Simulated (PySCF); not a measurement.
Gas-phase reaction: CH3SiHCl2 + SiH2Cl = Si2H6 + CCl3

Computed with PySCF and rigid-rotor harmonic-oscillator thermochemistry at 1 bar. † marks an energy on the PBE0/def2-TZVP geometry and frequencies; other levels use their own. MP2 and CCSD(T) freeze the core. Open shells (unrestricted): SiH2Cl (multiplicity 2), CCl3 (multiplicity 2); the rest are closed-shell singlets. B3LYP is the form with VWN-RPA correlation. SiH2Cl: computed as isolated molecules; such fragments, hydroxides, amides, oligomers or adducts are transient or little studied in the gas. MP2 isn't extrapolated to the basis-set limit. CCSD(T) isn't extrapolated to the basis-set limit.

| level | ΔH°(298 K), kJ |
|---|---|
| B3LYP/def2-TZVP† | 487 |
| CCSD(T)/def2-SVP† | 481 |
| HF/def2-TZVP† | (withheld) |
| MP2/def2-TZVPP† | 534 |
| PBE/def2-TZVP† | 465 |
| PBE0/def2-SVP† | (withheld) |
| PBE0/def2-TZVP | 488 |
| LDA/def2-TZVP† | (withheld) |
| ωB97X-V/def2-TZVP† | (withheld) |

**Question.** Some entries are withheld; supply them.

**Answer.** 
- HF/def2-TZVP†, ΔH°(298 K), kJ: 526
- PBE0/def2-SVP†, ΔH°(298 K), kJ: 482
- LDA/def2-TZVP†, ΔH°(298 K), kJ: 464
- ωB97X-V/def2-TZVP†, ΔH°(298 K), kJ: 489
